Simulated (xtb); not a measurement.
C₃H₆F₂, SMILES C(C)C(F)F. All values are semi-empirical tight-binding results from xtb (GFN2-xTB unless named), good for trends rather than for accurate numbers. Geometry: GFN2-xTB. The values are those of a single conformer.

Optimised geometry:

```xyz
11

C     -1.7368    -0.3041     0.0098
C     -0.5396    -0.3308    -0.9348
C      0.7406     0.0772    -0.2219
F      0.6331     1.3217     0.3070
F      1.0075    -0.7506     0.8189
H     -1.5748    -0.9856     0.8413
H     -2.6370    -0.6052    -0.5187
H     -1.8818     0.6981     0.4058
H     -0.6915     0.3595    -1.7658
H     -0.3900    -1.3345    -1.3354
H      1.6251     0.0747    -0.8788
```
Charge 0, spin multiplicity 1.

Computed properties:
```json
{
 "point_group_as_xtb_finds_it": "Cs",
 "orbital_gap": "13.36 eV",
 "dipole_moment": "2.77 D",
 "zero_point_energy": "54.4 kcal/mol",
 "G − E(el) at 298.15 K (modified RRHO)": "36.2 kcal/mol",
 "static polarisability (D4 model)": "41.9 bohr³",
 "solvation energy, GFN2-xTB/ALPB(water)": "-2.6 kcal/mol",
 "solvation energy, GFN2-xTB/ALPB(acetonitrile)": "-3.2 kcal/mol"
}
```

Give the IR lines (harmonic; lines under 4 % of the strongest left out, lines within 3 cm⁻¹ merged). (Estimate from the structure and the level; the computed values follow.)

ν (cm⁻¹): 235 (w), 459 (w), 643 (w), 884 (w), 976 (vs), 1009 (m), 1104 (w), 1125 (m), 1129 (m), 1284 (m), 1492 (w), 2883 (m), 2997 (w), 3003 (w), 3050 (m), 3053 (w) (against the strongest line: vs over 80 %, s over 45 %, m over 15 %, w over 4 %, vw less)

Computed atomic charges and the Wiberg bond orders between heavy atoms:
charges (e) C1 -0.10, C2 -0.07, C3 0.30, F4 -0.23, F5 -0.23, H6 0.06, H7 0.05, H8 0.06, H9 0.06, H10 0.06, H11 0.05. Bond orders C1–C2 1.02, C2–C3 0.98, C3–F4 0.95, C3–F5 0.95.
